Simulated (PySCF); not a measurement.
Gas-phase reaction: I₂ + 5 F₂ → 2 IF₅

Method: PySCF energies (xtb for GFN2) plus ideal-gas RRHO corrections (1 bar). † marks an energy on the PBE0/def2-TZVP geometry and frequencies; other levels use their own. All species are closed-shell singlets. B3LYP is the form with VWN-RPA correlation. I: scalar-relativistic def2 core potential, no spin-orbit coupling. The harmonic model lacks anharmonicity and excited electronic states, which grow with temperature; levels with a mode under 35 cm⁻¹ are left out.

ΔH° and ΔS° at 298 K: B3LYP/def2-TZVP† -1678 kJ, -594 J/K; GFN2-xTB -1146 kJ, -537 J/K; PBE0/def2-QZVP† -1815 kJ, -594 J/K.

With the heat capacities included, give log10 K (1 bar) at 500, 600, 800, 1400, 2000 K from B3LYP/def2-TZVP†, GFN2-xTB, PBE0/def2-QZVP†.


| T (K) | B3LYP/def2-TZVP† | GFN2-xTB | PBE0/def2-QZVP† |
|---|---|---|---|
| 500 | 144.4 | 91.9 | 158.7 |
| 600 | 115.4 | 72.1 | 127.3 |
| 800 | 79.1 | 47.5 | 88.1 |
| 1400 | 33.0 | 16.3 | 38.1 |
| 2000 | 14.8 | 4.1 | 18.4 |
